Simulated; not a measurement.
Output of an unnamed-code run (abridged):

```
WARN the atoms were moved onto the symmetric positions of the space group found under crystal.symmetry.tolerance 1.0e-5 (fractional …
WARN dft: RAYON_NUM_THREADS=1 ignored (pool sized by the plan → 1); use --threads N
Pseudopotentials: kind: paw
Pseudopotential: Be, paw, valence charge 2
Pseudopotential: O, paw, valence charge 6
Crystal: 4 atoms, lattice volume = 28.335 Å³
Basis set: ecut = 420 eV, 549 PW (Γ), exchange–correlation on 40×40×60 points (8 copies of the dense FFT grid, shifted against one another)
Bands: 12, of which v1, the nominal top of the filled ones, is band 8 counted from 1 (7 counted from 0)
Symmetry: 12 space group operations
Space group: P63mc (ITA 186), of the structure as read, at distance tolerance 3.0e-5 Å
k-points: 24 of 196 (time reversal used)
Initial density: superposition of atomic densities (chi_scale 0.1, normalization cell, long waves kept (reshape's long-wave potential 0.00 eV rms))
Initial wavefunctions: pseudopotential atomic-orbital guess
Eigensolver: davidson
Functional: x = pbe(κ = 0.804, μ = 0.2195149727645171), c = pbe(β = 0.06672455060314922)
SCF iter   1: F=—  HF=-1327.386513 eV  |F-HF|=—  |Δ(HF+E_count)|=         —  Δρ=1.23e-1  dr2=3.87e0  ethr=3.10e-3  ⟨swp⟩=5.4  Hψ=1620  notcnv=0  defer=46
all-band conjugate gradients solve this SCF's bands
preconditioner: auto → none
SCF iter   2: F=—  HF=-1326.513191 eV  |F-HF|=—  |Δ(HF+E_count)|=   8.73e-1  Δρ=6.38e-2  dr2=5.25e-1  ethr=3.10e-3  ⟨swp⟩=2.2  Hψ=771  notcnv=0  defer=15
SCF iter   3: F=—  HF=-1326.400504 eV  |F-HF|=—  |Δ(HF+E_count)|=   1.13e-1  Δρ=1.96e-2  dr2=6.82e-2  ethr=3.10e-3  ⟨swp⟩=2.2  Hψ=518  notcnv=0  defer=48
SCF iter   4: F=—  HF=-1326.415649 eV  |F-HF|=—  |Δ(HF+E_count)|=   1.51e-2  Δρ=2.31e-3  dr2=1.12e-3  ethr=4.26e-4  ⟨swp⟩=2.1  Hψ=358  notcnv=0  defer=47
SCF iter   5: F=—  HF=-1326.416374 eV  |F-HF|=—  |Δ(HF+E_count)|=   7.25e-4  Δρ=2.81e-4  dr2=9.57e-6  ethr=7.02e-6  ⟨swp⟩=2.4  Hψ=500  notcnv=0  defer=48
SCF iter   6: F=—  HF=-1326.416749 eV  |F-HF|=—  |Δ(HF+E_count)|=   3.75e-4  Δρ=1.22e-5  dr2=1.29e-8  ethr=6.25e-10  ⟨swp⟩=5.2  Hψ=1736  notcnv=0
SCF iter   7: F=-1326.416750 eV  HF=-1326.416750 eV  |F-HF|=6.82e-10  |Δ(HF+E_count)|=   1.86e-8  Δρ=2.11e-6  dr2=3.15e-10  ethr=8.09e-11  ⟨swp⟩=1.5  Hψ=940  notcnv=0
SCF 1 converged in 7 iterations: F = -1326.416750 eV  dr2 = 3.15e-10
SCF converged after 7 iterations
Free energy (F): -1326.416750 eV
Harris-Foulkes:  -1326.416750 eV  (|F-HF|=6.82e-10)
Internal energy: -1326.416750 eV  (E = F + TS)
E sigma→0 (E₀):  -1326.416750 eV
Fermi energy:    5.592500 eV
--- Per-component energies (eV) ---
  E_band       = -9.985113
  E_kinetic    = 385.067911
  E_local      = -680.461004  (includes V_loc(G=0)·N_el)
  E_nonlocal   = 113.030451
  E_hartree    = 244.959238
  E_xc         = -185.270051
  E_vxc        = -225.834372  (∫ρ·V_xc dr)
  E_paw        = -444.838989  (= ΣΔE_a)
  E_vpaw       = -91.708428  (= ΣTr[D̂ρ^β])
  E_aug_tail   = 0.001590  (compensation charges beyond the density's cutoff)
  E_ewald      = -758.905896
  E_smearing   = -0.000000  (= −TS)
  E_closure    = 0.000000  (closes the sum)
  Σ components = -1326.416750   (vs F -1326.416750, Δ=0.00e0)
--- Forces (eV/Å), atoms counted from 1 ---
  atom   1  Be     0.00000000    -0.00000000    -0.02537273
  atom   2  Be    -0.00000000     0.00000000    -0.02537273
  atom   3  O     -0.00000000     0.00000000     0.02536574
  atom   4  O      0.00000000    -0.00000000     0.02536574
  max |Σ_I F_I| component: 1.40e-5 eV/Å
--- Stress (GPa, compression-positive) ---
       -2.155723       0.000000      -0.000000
        0.000000      -2.155723       0.000000
       -0.000000       0.000000      -2.007648
  P = ⅓ Tr σ = -2.1064 GPa (-21.064 kbar)
  The stress holds the Pulay correction. Without it, at fixed plane waves, as pw.x and ABINIT print it: P = -2.6101 GPa
--- Band table (eV; the first three rows and the last of 24) ---
  k-point 0: bands = ["-12.9209", "-11.1889", "-0.4846", "4.6265", "4.6265", "5.5721", "5.5721", "5.5925", "12.9544", "16.9626", "19.7256", "19.7256"]
  k-point 1: bands = ["-12.7170", "-11.5096", "0.3177", "4.5001", "4.7578", "4.7578", "5.4261", "5.4261", "13.7285", "16.4645", "19.8795", "19.8795"]
  k-point 2: bands = ["-12.1686", "-12.1686", "2.2902", "2.2902", "5.0849", "5.0849", "5.0849", "5.0849", "15.2079", "15.2079", "19.9749", "19.9749"]
  k-point 23: bands = ["-10.9004", "-10.9004", "0.9211", "0.9211", "1.9330", "1.9330", "4.3194", "4.3194", "16.4289", "16.4289", "18.2365", "18.2365"]
```

The structure:

```xyz
4
Lattice="2.7210 0.0000 0.0000 -1.3605 2.3564 0.0000 0.0000 0.0000 4.4193" Properties=species:S:1:pos:R:3 pbc="T T T"
Be     0.0000     1.5709     0.0007
Be     1.3605     0.7855     2.2104
O      0.0000     1.5709     1.6676
O      1.3605     0.7855     3.8773
```

Problem. Reconstruct the input of this run.

Solution. Other spellings and defaults could give the same log, and not every line can be read from it. The input that was run (DFT, PBE, plane waves, PAW files):

Input for the unnamed code:
```yaml
# BeO
crystal:
  lattice:
    - [2.72095300, 0.00000000, 0.00000000]
    - [-1.36047700, 2.35641500, 0.00000000]
    - [0.00000000, 0.00000000, 4.41934300]
  atoms:
    - { symbol: Be, position: [0.33333300, 0.66666700, 0.00016000] }
    - { symbol: Be, position: [0.66666700, 0.33333300, 0.50016000] }
    - { symbol: O, position: [0.33333300, 0.66666700, 0.37734000] }
    - { symbol: O, position: [0.66666700, 0.33333300, 0.87734000] }
basis:
  ecutwfc: 420.0
kpoints:
  mp_grid:
    grid: [7, 7, 4]
hamiltonian:
  xc: pbe
  pseudopotentials:
    paw: { folder: ./paw }
    kind: paw
scf:
  occupations:
    method: fixed
output:
  forces: true
  eigenvalues: true
  stress: true
```

The starting cell comes from a database of computed structures (which also holds hypothetical and non-ambient phases and stackings), without a prior relaxation at this level. Its lattice was rescaled by a random factor within 2.5 % of one. The unnamed code's pressure includes its estimate of the finite-basis (Pulay) stress. Without the estimate this run gives -2.61 GPa.

The unnamed code is a quantum-chemistry and plane-wave program.
